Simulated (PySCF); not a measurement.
C₃H₄O₂, SMILES O=C/C=C\O.

Coordinates come from a ωB97X-D3(BJ)/def2-SVP optimisation. The values are those of a single conformer.

Two levels are set side by side: TDDFT-PBE/def2-SVPD (PySCF) and TDDFT-PBE0/def2-SVPD (PySCF). Vertical, same geometry. The lowest singlet is HOMO→LUMO 100 % with PBE and HOMO−1→LUMO 99 % with the other functional; states are paired by order. Differences are taken from unrounded values.

| quantity | TDDFT-PBE0 | TDDFT-PBE | TDDFT-PBE minus TDDFT-PBE0 |
|---|---|---|---|
| lowest singlet excitation (eV) | 4.03 | 3.64 | -0.40 |
| lowest triplet excitation (TDA) (eV) | 3.18 | 3.16 | -0.02 |
| first bright state (f over 0.05) (eV) | 5.15 | 4.98 | -0.17 |
| its oscillator strength | 0.21 | 0.19 | -0.02 |

Functionals without exact exchange tend to place singlet excitations lower, as here. Differences between two approximate levels are no errors against the true value.

Rough cost on one machine, each run with all the roots and properties that it gave: TDDFT-PBE0 against TDDFT-PBE about 4 times.
